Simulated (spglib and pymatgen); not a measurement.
# Sm(PRu)$_{2}$ in I4/mmm

```cif
data_P4Ru4Sm2
_chemical_formula_sum 'Sm2 P4 Ru4'
_space_group_name_H-M_alt 'I4/mmm'
_space_group_IT_number 139
_space_group_name_Hall '-I 4 2'
_cell_length_a 4.05103
_cell_length_b 4.05103
_cell_length_c 9.75485
_cell_angle_alpha 90.000
_cell_angle_beta 90.000
_cell_angle_gamma 90.000
loop_
_atom_site_label
_atom_site_type_symbol
_atom_site_symmetry_multiplicity
_atom_site_Wyckoff_symbol
_atom_site_fract_x
_atom_site_fract_y
_atom_site_fract_z
_atom_site_occupancy
Sm1 Sm 2 a 0.00000 0.00000 0.00000 1
P1 P 4 e 0.00000 0.00000 0.37094 1
Ru1 Ru 4 d 0.00000 0.50000 0.25000 1
```

### Question
How many optical modes are there at Γ, of which symmetry, and which show in IR and Raman spectra?

### Answer
Point group 4/mmm, 5 atoms in the primitive cell, 15 modes. Γ = A1g + B1g + 2Eg + 3A2u + 3Eu. Acoustic: A2u + Eu. IR active: 2A2u + 2Eu. Raman active: A1g + B1g + 2Eg. Silent: none. (Labels as in phonopy's character tables, standard setting.)

Structure: Materials Project mp-12059, relaxed with DFT. Worked out with spglib and pymatgen to 0.01 Å.
